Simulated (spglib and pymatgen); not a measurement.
Space group I4/mmm (No. 139); a = 4.3333 Å, b = 4.3333 Å, c = 10.0502 Å, α = 90.00°, β = 90.00°, γ = 90.00°

| atom | site | symmetry | x | y | z |
|---|---|---|---|---|---|
| Ca | 2a | 4/mmm | 0.0000 | 0.0000 | 0.0000 |
| Si | 4e | 4mm | 0.0000 | 0.0000 | 0.3850 |
| Au | 4d | -4m2 | 0.0000 | 0.5000 | 0.2500 |

Question: Expand the sites to the full conventional cell.

Answer: 10 atoms, in fractional coordinates:

```tsv
atom	x	y	z
Ca	0.0000	0.0000	0.0000
Ca	0.5000	0.5000	0.5000
Si	0.0000	0.0000	0.3850
Si	0.0000	0.0000	0.6150
Si	0.5000	0.5000	0.1150
Si	0.5000	0.5000	0.8850
Au	0.0000	0.5000	0.2500
Au	0.0000	0.5000	0.7500
Au	0.5000	0.0000	0.2500
Au	0.5000	0.0000	0.7500
```

Structure: Materials Project mp-7364, relaxed with DFT. Worked out with spglib and pymatgen to 0.01 Å.
